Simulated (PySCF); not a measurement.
C2H5BF2O, SMILES COCB(F)F.

Geometry optimised at r2SCAN-D4/def2-SVP. One conformer was computed; it need not be the lowest.

Two levels are set side by side: TDA-PBE/def2-SVPD (PySCF) and TDA-M06-2X/def2-SVPD (PySCF). Vertical, same geometry. The lowest singlet is HOMO→LUMO 99 % with PBE and HOMO→LUMO 73 %, HOMO→LUMO+2 14 % with the other functional; states are paired by order. Differences are taken from unrounded values.

| quantity | TDA-M06-2X | TDA-PBE | TDA-PBE minus TDA-M06-2X |
|---|---|---|---|
| lowest singlet excitation (eV) | 7.39 | 5.43 | -1.96 |
| lowest triplet excitation (TDA) (eV) | 7.27 | 5.24 | -2.03 |
| first bright state (f over 0.05) (eV) | 9.18 | 7.80 | -1.38 |
| its oscillator strength | 0.05 | 0.06 | 0.00 |

A lower first singlet is the usual sign of a functional without exact exchange. Differences between two approximate levels are no errors against the true value.

Rough cost on one machine, each run with all the roots and properties that it gave: TDA-M06-2X against TDA-PBE about 9 times.
